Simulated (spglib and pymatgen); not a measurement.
```cif
data_Ba4Cl20Gd4
_chemical_formula_sum 'Ba4 Gd4 Cl20'
_space_group_name_H-M_alt 'C2/c'
_space_group_IT_number 15
_space_group_name_Hall '-C 2yc'
_cell_length_a 5.54342
_cell_length_b 19.36125
_cell_length_c 6.87334
_cell_angle_alpha 90.000
_cell_angle_beta 93.065
_cell_angle_gamma 90.000
loop_
_atom_site_label
_atom_site_type_symbol
_atom_site_symmetry_multiplicity
_atom_site_Wyckoff_symbol
_atom_site_fract_x
_atom_site_fract_y
_atom_site_fract_z
_atom_site_occupancy
Ba1 Ba 4 e 0.00000 0.67231 0.25000 1
Gd1 Gd 4 e 0.00000 0.07679 0.75000 1
Cl1 Cl 4 e 0.00000 0.37299 0.25000 1
Cl2 Cl 8 f 0.24322 0.03224 0.09736 1
Cl3 Cl 8 f 0.00774 0.18846 0.49810 1
```

**Question.** What layers does a cut along (001) meet, and what is the surface unit cell?

**Answer.** Surface mesh 5.543 Å × 10.070 Å, angle 106.0°, area 53.66 Å². The stacking repeats (up to a lateral shift) every 6.864 Å. Layers (atoms within 0.1 Å grouped), per mesh:

```json
[
 {"layer": "1", "height (Å)": "0.00", "atoms": "Ba Cl Gd", "formal charge": "+4", "gap to next (Å)": "1.05"},
 {"layer": "2", "height (Å)": "1.05", "atoms": "Cl", "formal charge": "-1", "gap to next (Å)": "0.67"},
 {"layer": "3", "height (Å)": "1.72", "atoms": "Cl2", "formal charge": "-2", "gap to next (Å)": "0.67"},
 {"layer": "4", "height (Å)": "2.38", "atoms": "Cl", "formal charge": "-1", "gap to next (Å)": "1.05"},
 {"layer": "5", "height (Å)": "3.43", "atoms": "Ba Cl Gd", "formal charge": "+4", "gap to next (Å)": "1.05"},
 {"layer": "6", "height (Å)": "4.48", "atoms": "Cl", "formal charge": "-1", "gap to next (Å)": "0.67"},
 {"layer": "7", "height (Å)": "5.15", "atoms": "Cl2", "formal charge": "-2", "gap to next (Å)": "0.67"},
 {"layer": "8", "height (Å)": "5.82", "atoms": "Cl", "formal charge": "-1", "gap to next (Å)": "1.05"}
]
```

With formal charges Ba +2, Gd +3, Cl -1: every repeat unit of whole layers carries a dipole, Tasker type III (polar); the ideal cut needs charge compensation.

The structure is the DFT-relaxed one (GGA, GGA+U or r2SCAN) of Materials Project entry mp-29538. Analysis: spglib and pymatgen, 0.01 Å.
